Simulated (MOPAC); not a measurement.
Job for MOPAC: PM3 on CH4O2Pb (SMILES C[O][Pb][OH]), a point of a torsion scan.

```
PM3 1SCF PRECISE CHARGE=0 THREADS=1
CH4O2Pb

C     -1.41731236 1     0.07062887 1     0.45981981 1
O     -0.35061159 1     0.32214814 1    -0.37859256 1
Pb     1.20399907 1     0.66364340 1    -1.62253919 1
O      2.80809871 1    -0.35654277 1    -0.66209826 1
H     -2.36862873 1     0.22580055 1    -0.06819275 1
H     -1.39064663 1     0.74546996 1     1.32557789 1
H     -1.39186540 1    -0.96144148 1     0.83545481 1
H      2.74741741 1    -0.84217013 1     0.15486603 1
```

Output:

```
*******************************************************************************
 **                                                                           **
 **                              MOPAC v23.2.5                                **
 **                                                                           **
 *******************************************************************************
 ** MOPAC's Digital Object Identifier: https://doi.org/10.5281/zenodo.6511958 **
 **                                                                           **
 ** Please cite the open-source release paper for use of this MOPAC version:  **
 ** J. E. Moussa and J. J. P. Stewart (2026)                                  **
 ** MOPAC: An open-source semiempirical molecular orbital program             **
 ** J. Open Source Softw., 11(119), 8025, https://doi.org/10.21105/joss.08025 **
 *******************************************************************************

                              PM3 CALCULATION RESULTS

 *******************************************************************************
 *  PM3        - The PM3 Hamiltonian to be used
 *
 *
 *
 *                 CHARGE ON SYSTEM = 0
 *
 *
 *
 *  PRECISE    - TIGHTER CRITERIA TO BE USED
 *  1SCF       - DO 1 SCF AND THEN STOP
 *  THREADS=1  - MULTI-THREADING NOT USED
 *  T=         - A TIME OF 172800.0 SECONDS REQUESTED
 *  DUMP=N     - RESTART FILE WRITTEN EVERY 7200.0 SECONDS REQUESTED
 *******************************************************************************
PM3 1SCF PRECISE CHARGE=0 THREADS=1
 CH4O2Pb

   ATOM   CHEMICAL          X               Y               Z
  NUMBER   SYMBOL      (ANGSTROMS)     (ANGSTROMS)     (ANGSTROMS)

     1       C         -1.41731236  *   0.07062887  *   0.45981981  *
     2       O         -0.35061159  *   0.32214814  *  -0.37859256  *
     3      Pb          1.20399907  *   0.66364340  *  -1.62253919  *
     4       O          2.80809871  *  -0.35654277  *  -0.66209826  *
     5       H         -2.36862873  *   0.22580055  *  -0.06819275  *
     6       H         -1.39064663  *   0.74546996  *   1.32557789  *
     7       H         -1.39186540  *  -0.96144148  *   0.83545481  *
     8       H          2.74741741  *  -0.84217013  *   0.15486603  *



          CARTESIAN COORDINATES

    NO.       ATOM           X           Y           Z

     1         C         -1.4173      0.0706      0.4598
     2         O         -0.3506      0.3221     -0.3786
     3        Pb          1.2040      0.6636     -1.6225
     4         O          2.8081     -0.3565     -0.6621
     5         H         -2.3686      0.2258     -0.0682
     6         H         -1.3906      0.7455      1.3256
     7         H         -1.3919     -0.9614      0.8355
     8         H          2.7474     -0.8422      0.1549

  H: (PM3): J. J. P. STEWART, J. COMP. CHEM. 10, 209 (1989).
  C: (PM3): J. J. P. STEWART, J. COMP. CHEM. 10, 209 (1989).
  O: (PM3): J. J. P. STEWART, J. COMP. CHEM. 10, 209 (1989).
 Pb: (PM3): J. J. P. STEWART, J. COMP. CHEM. 12, 320-341 (1991).

           Empirical Formula: C H4 O2 Pb  =     8 atoms



      MOLECULAR POINT GROUP   :   C1


      RHF CALCULATION, NO. OF DOUBLY OCCUPIED LEVELS = 12


 -------------------------------------------------------------------------------
 PM3 1SCF PRECISE CHARGE=0 THREADS=1
 CH4O2Pb



     1SCF WAS SPECIFIED, SO BFGS WAS NOT USED
     SCF FIELD WAS ACHIEVED


                              PM3 CALCULATION
                                                       MOPAC v23.2.5 Linux




          FINAL HEAT OF FORMATION =        -64.01250 KCAL/MOL =    -267.82830 KJ/MOL


          COSMO AREA              =        122.56 SQUARE ANGSTROMS
          COSMO VOLUME            =        105.32 CUBIC ANGSTROMS

          IONIZATION POTENTIAL    =          9.327196 EV
          HOMO LUMO ENERGIES (EV) =         -9.327 -1.237
          NO. OF FILLED LEVELS    =         12
          MOLECULAR WEIGHT        =        255.2414         POINT GROUP:  C1

          MOLECULAR DIMENSIONS (Angstroms)

            Atom       Atom       Distance
            H     5    O     4     5.24312
           Pb     3    H     7     2.88802
            H     6    H     7     1.58199


          SCF CALCULATIONS        =          1





   ATOM   CHEMICAL          X               Y               Z
  NUMBER   SYMBOL      (ANGSTROMS)     (ANGSTROMS)     (ANGSTROMS)

     1       C         -1.41731236  *   0.07062887  *   0.45981981  *
     2       O         -0.35061159  *   0.32214814  *  -0.37859256  *
     3      Pb          1.20399907  *   0.66364340  *  -1.62253919  *
     4       O          2.80809871  *  -0.35654277  *  -0.66209826  *
     5       H         -2.36862873  *   0.22580055  *  -0.06819275  *
     6       H         -1.39064663  *   0.74546996  *   1.32557789  *
     7       H         -1.39186540  *  -0.96144148  *   0.83545481  *
     8       H          2.74741741  *  -0.84217013  *   0.15486603  *

                             CARTESIAN COORDINATES

   1    C       -1.417312360     0.070628870     0.459819810
   2    O       -0.350611590     0.322148140    -0.378592560
   3   Pb        1.203999070     0.663643400    -1.622539190
   4    O        2.808098710    -0.356542770    -0.662098260
   5    H       -2.368628730     0.225800550    -0.068192750
   6    H       -1.390646630     0.745469960     1.325577890
   7    H       -1.391865400    -0.961441480     0.835454810
   8    H        2.747417410    -0.842170130     0.154866030


           Empirical Formula: C H4 O2 Pb  =     8 atoms



      MOLECULAR POINT GROUP   :   C1


                  EIGENVALUES
 -35.68131 -33.57481 -25.50091 -16.03251 -15.19813 -14.52016 -14.48539 -11.80656
 -10.98852 -10.18656  -9.67891  -9.32720  -1.23666  -0.01753   0.59703   4.60132
   5.16477   5.18220   6.30364   6.62399


              NET ATOMIC CHARGES AND DIPOLE CONTRIBUTIONS

  ATOM NO.   TYPE          CHARGE      No. of ELECS.   s-Pop       p-Pop
    1          C           0.207537        3.7925     1.10674     2.68573
    2          O          -0.672066        6.6721     1.79021     4.88186
    3         Pb           0.960133        3.0399     1.88786     1.15200
    4          O          -0.636178        6.6362     1.80249     4.83369
    5          H          -0.018099        1.0181     1.01810
    6          H          -0.014918        1.0149     1.01492
    7          H          -0.017708        1.0177     1.01771
    8          H           0.191300        0.8087     0.80870
 DIPOLE           X         Y         Z       TOTAL
 POINT-CHG.    -0.361     2.415    -3.797     4.514
 HYBRID        -0.423    -1.161     2.058     2.400
 SUM           -0.783     1.254    -1.739     2.283


          ATOMIC ORBITAL ELECTRON POPULATIONS

     Atom    s        px        py        pz
    1  C   1.10674   0.85788   0.93741   0.89043
    2  O   1.79021   1.46904   1.80285   1.60997
    3 Pb   1.88786   0.31235   0.39258   0.44707
    4  O   1.80249   1.71642   1.68920   1.42807
    5  H   1.01810
    6  H   1.01492
    7  H   1.01771
    8  H   0.80870

 **********************
 *                    *
 * JOB ENDED NORMALLY *
 *                    *
 **********************




 == MOPAC DONE ==
```

The run finished.

Cost: very roughly 0.020 core-seconds.
